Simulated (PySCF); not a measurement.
Gas-phase reaction: AlCH₃ + 3 H₂O + CO ⇌ Al(OH)₃ + C₂H₅OH

Method: PySCF energies plus ideal-gas RRHO corrections (1 bar). † marks an energy on the PBE0/def2-TZVP geometry and frequencies; other levels use their own. MP2 and CCSD(T) freeze the core. 6-31G* has spherical d functions here. All species are closed-shell singlets. B3LYP is the form with VWN-RPA correlation. AlCH₃, Al(OH)₃: computed as isolated molecules; such fragments, hydroxides, amides, oligomers or adducts are transient or little studied in the gas. MP2 isn't extrapolated to the basis-set limit. CCSD(T) isn't extrapolated to the basis-set limit.

| level | ΔH°(298 K), kJ |
|---|---|
| B3LYP/def2-TZVP† | -562 |
| CCSD(T)/def2-SVP† | -534 |
| HF/6-31G* | -528 |
| MP2/def2-SVP† | -574 |
| MP2/def2-TZVPP† | … |
| PBE/def2-SVP | -606 |
| PBE0/def2-QZVP† | … |
| PBE0/def2-SVP† | -615 |
| LDA/def2-TZVP† | -688 |
| ωB97M-V/def2-TZVP† | … |
| ωB97X-V/def2-TZVP† | … |

Some entries are withheld; supply them.


- MP2/def2-TZVPP†, ΔH°(298 K), kJ: -587
- PBE0/def2-QZVP†, ΔH°(298 K), kJ: -583
- ωB97M-V/def2-TZVP†, ΔH°(298 K), kJ: -572
- ωB97X-V/def2-TZVP†, ΔH°(298 K), kJ: -600
